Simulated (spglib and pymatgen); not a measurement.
Space group P2₁/c (No. 14); a = 5.2696 Å, b = 5.5738 Å, c = 9.2272 Å, α = γ = 90.00°, β = 124.75°

| atom | site | symmetry | x | y | z |
|---|---|---|---|---|---|
| Y | 4e | 1 | 0.2681 | 0.0691 | 0.2499 |
| Cr | 2b | -1 | 0.5000 | 0.5000 | 0.5000 |
| Fe | 2c | -1 | 0.0000 | 0.0000 | 0.5000 |
| O | 4e | 1 | 0.1412 | 0.4622 | 0.2510 |
| O | 4e | 1 | 0.2499 | 0.8046 | 0.0563 |
| O | 4e | 1 | 0.3650 | 0.3024 | 0.0561 |

Task: Treat the ions as point charges Y +3, Cr +3, Fe +3, O -2: what are the Madelung potentials and the lattice sum per formula unit?

Result: Ewald energy -337.65 eV per Y2CrFeO6 (-32578 kJ/mol). Potentials: Y (4e) -30.25 V, Cr (2b) -36.19 V, Fe (2c) -35.68 V, O (4e at 0.141, 0.462, 0.251) 23.46 V, O (4e at 0.250, 0.805, 0.056) 23.05 V, O (4e at 0.365, 0.302, 0.056) 23.03 V (zero of potential: the cell average). This is the point-charge term alone, without repulsion, polarisation or covalency.

Structure: Materials Project mp-1216153, relaxed with DFT. By spglib and pymatgen, symprec 0.01 Å.
